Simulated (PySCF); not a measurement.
Gas-phase reaction: 2 AlH + 3 O2 + Cl2 ⇌ 2 AlOCl + 2 HO2

Method: PySCF energies plus ideal-gas RRHO corrections (1 bar). The comparison is the NASA 1993 polynomial table, which mixes measured and estimated data. After a fit of one offset per element over all species, the range-separated, M06-2X, PBE0/def2-QZVP and CCSD(T)/def2-TZVPP enthalpies, where run, lie to one side of the table for AlH (-36 kJ/mol), AlOCl (+112 kJ/mol): a fault of the table's entry, another state or a shared error of the levels is possible; this was not checked at source. † marks an energy on the PBE0/def2-TZVP geometry and frequencies; other levels use their own. CCSD(T) freezes the core. Open shells (unrestricted): O2 (multiplicity 3), HO2 (multiplicity 2); the rest are closed-shell singlets. B3LYP is the form with VWN-RPA correlation. For this reaction the table lies outside the span of B3LYP, CCSD(T), M06-2X, MP2, PBE0, r2SCAN, ωB97M-V, ωB97X-V in their largest bases here; which side is off was not settled. CCSD(T) isn't extrapolated to the basis-set limit. The table's entry may be an old estimate for AlH, AlOCl, HO2 (not checked at source). Warning, large T1 diagnostic: AlOCl (CCSD(T)/def2-SVP†, CCSD(T)/def2-TZVPP†).

```csv
level,"ΔH°(298 K), kJ"
table,-1189.9
B3LYP/def2-TZVP†,___
BLYP/def2-TZVP†,-857.4
CCSD(T)/def2-SVP†,___
CCSD(T)/def2-TZVPP†,___
HF/def2-TZVP†,-694.7
M06-2X/def2-TZVP†,-880.1
PBE/def2-SVP,-824.3
PBE0/def2-SVP†,-812.3
LDA/def2-TZVP†,___
```

### Question
Some entries are withheld; supply them.

### Answer

- B3LYP/def2-TZVP†, ΔH°(298 K), kJ: -857.7
- CCSD(T)/def2-SVP†, ΔH°(298 K), kJ: -810.6
- CCSD(T)/def2-TZVPP†, ΔH°(298 K), kJ: -906.3
- LDA/def2-TZVP†, ΔH°(298 K), kJ: -961.5
